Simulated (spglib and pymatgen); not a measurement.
Simulated powder pattern, Co Kα, λ = 1.79026 Å (kinematic, ideal powder, no thermal factors, no anomalous dispersion; the 14 strongest lines at most, above 1 %, up to 2θ = 90°):

| 2θ (°) | I/Imax (%) |
|---|---|
| 28.20 | 34 |
| 33.46 | 100 |
| 33.70 | 71 |
| 41.34 | 16 |
| 41.73 | 11 |
| 44.31 | 31 |
| 48.22 | 47 |
| 53.17 | 10 |
| 59.82 | 19 |
| 59.97 | 28 |
| 64.30 | 8.9 |
| 70.31 | 23 |
| 74.46 | 9.8 |
| 80.27 | 13 |

### Question
To which candidate does the pattern belong?
A) Cs3MnF7, P4/mbm (No. 127), a = b = 8.3432 Å, c = 6.2181 Å, α = β = γ = 90.00°
B) CsMnF3, P6₃/mmc (No. 194), a = b = 6.2187 Å, c = 15.0791 Å, α = β = 90.00°, γ = 120.00°
C) Rb3MnF7, P4/mbm (No. 127), a = b = 7.9630 Å, c = 5.8683 Å, α = β = γ = 90.00°
D) NaMnF3, Pnma (No. 62), a = 5.7283 Å, b = 7.9448 Å, c = 5.4855 Å, α = β = γ = 90.00°

### Answer
B, CsMnF3, P6₃/mmc (No. 194), a = b = 6.2187 Å, c = 15.0791 Å, α = β = 90.00°, γ = 120.00°

Other candidates: NaMnF3, DFT-relaxed, Materials Project mp-560242; Cs3MnF7, DFT-relaxed, Materials Project mp-17040; Rb3MnF7, DFT-relaxed, Materials Project mp-18408.

The structure is the DFT-relaxed one (GGA, GGA+U or r2SCAN) of Materials Project entry mp-558702. Analysis: spglib and pymatgen, 0.01 Å.
